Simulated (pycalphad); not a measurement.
CALPHAD calculation (pycalphad, COST 507 light-alloy database (1999)), 1 atm. The data set is of 1999 and partly superseded. Diffusion is slow at the low end, where real alloys seldom reach equilibrium.

**Question.** How does the equilibrium phase assembly of Ti-0.8972Fe (wt.%) change on cooling from 2150 K to 500 K?

**Answer.** 
```
T (K)   phases above  phases below
------  ------------  ------------
1928.2        liquid  bcc + liquid
1895.2  bcc + liquid           bcc
1135.1           bcc     bcc + hcp
849.4      bcc + hcp    FETI + hcp
```
Changes were sought between steps of 50 K, so a narrower field can be missed.

Database names, with the compositions (at.%) that they take in these runs: FETI: Ti 50 Fe 50.
